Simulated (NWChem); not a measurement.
|  | SMILES | formula | geometry optimised at |
|---|---|---|---|
| A | C(#C)/C=C/C#N | C5H3N | PBE-D3(BJ)/def2-SVP |
| B | C1SC=CC1=O | C4H4OS | PBE-D3(BJ)/def2-SVP |
| C | [Al]([O]C)([F])[CH3] | C2H6AlFO | PBE0/def2-SVP |
| D | [OH][AlH][SH] | AlH3SO | PBE0/def2-SVP |

Question: Rank by dipole moment, lowest first, as NWChem gives it at B3LYP/def2-SVP. Flexible species stand in one conformer each, which need not be the lowest.

Answer: C (1.07 D), D (2.02 D), B (2.60 D), A (4.02 D)
